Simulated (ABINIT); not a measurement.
An input for ABINIT 10.8.3 (SnSe2 (P-3m1)):

```
acell 3*1.0 Angstrom
rprim 
  3.810999999987 0.000000000003 0.000000000000
  -1.905499999996 3.300422813810 0.000000000000
  0.000000000000 0.000000000000 6.136000000000
ntypat 2
znucl 50 34
natom 3
typat 1 2 2
xred 
  0.000000000000 0.000000000000 0.000000000000
  0.333333333333 0.666666666667 0.249000000000
  0.666666666667 0.333333333333 0.751000000000
pp_dirpath "pseudos"
pseudos "Sn.upf, Se.upf"
ecut 48
ngkpt 3 3 2
nshiftk 1
shiftk 0 0 0
kptopt 1
chksymbreak 0
istwfk *1
occopt 1
irdwfk 1
optdriver 3
nband 108
ecuteps 4
inclvkb 2
awtr 1
symchi 1
indata_prefix "in"
outdata_prefix "out"
tmpdata_prefix "tmp"
```

```sh
OMP_NUM_THREADS=1 mpirun -n 4 abinit run.abi > log
```

How long will it take on 4 MPI ranks of Arm Neoverse V1, shared host, and how much memory?

It took 38 s; on shared hardware allow 19 s to 77 s. Peak host memory was 1.1 GiB.

[Paths, hosts, dates, memory and timing lines, banners, echoed tables and standing remarks are left out of the program output.]

[Logs are printed without paths, hosts, clocks, repeated set-up lines and the standing remarks that a program may print on its own settings, such as how far it seeks lower states.]

[Runs of the session that timed out or met a known fault of the program may be left out.]

[Hosts, paths, dates, database ids (printed as entryN), source tags and the programs' standing remarks are cut or masked in the printed files.]

[G0W0 gaps are taken among the corrected bands and points alone; a level outside them can change the order at an edge.]

[Where the unnamed code stands beside ABINIT at settings called matched, ABINIT's density can come from a denser mesh and the files from another edition; pairs whose starting gaps differed by over 0.03 eV were left out, so agreement reads better than it is.]
